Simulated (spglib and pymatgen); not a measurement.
## Mg5Rh2: a form to analyse

Space group P6₃/mmc (No. 194); a = 8.515 Å, b = 8.515 Å, c = 8.038 Å, α = 90.00°, β = 90.00°, γ = 120.00°

| atom | site | symmetry | x | y | z |
|---|---|---|---|---|---|
| Mg | 2a | -3m. | 0.0000 | 0.0000 | 0.0000 |
| Mg | 6h | mm2 | 0.0806 | 0.5403 | 0.2500 |
| Mg | 12k | .m. | 0.3834 | 0.1917 | 0.0637 |
| Rh | 2d | -6m2 | 0.6667 | 0.3333 | 0.2500 |
| Rh | 6h | mm2 | 0.1208 | 0.2416 | 0.2500 |

Primitive lattice vectors (Å):
```
 8.5148   0.0000   0.0000
-4.2574   7.3741   0.0000
 0.0000   0.0000   8.0385
```

### Question
Give the reciprocal lattice vectors (with 2π) and the volume of the Brillouin zone.

### Answer
rows in 1/Å:
```
0.7379  0.4260  0.0000
0.0000  0.8521  0.0000
0.0000  0.0000  0.7816
```

Zone volume 0.4915 Å⁻³.

### Question
Reduce the Γ-centred 3×3×3 Monkhorst–Pack mesh by symmetry and time reversal: how many points are left?

### Answer
6 of 27.

Structure: Materials Project mp-30778, relaxed with DFT. (spglib and pymatgen; tolerance 0.01 Å.)
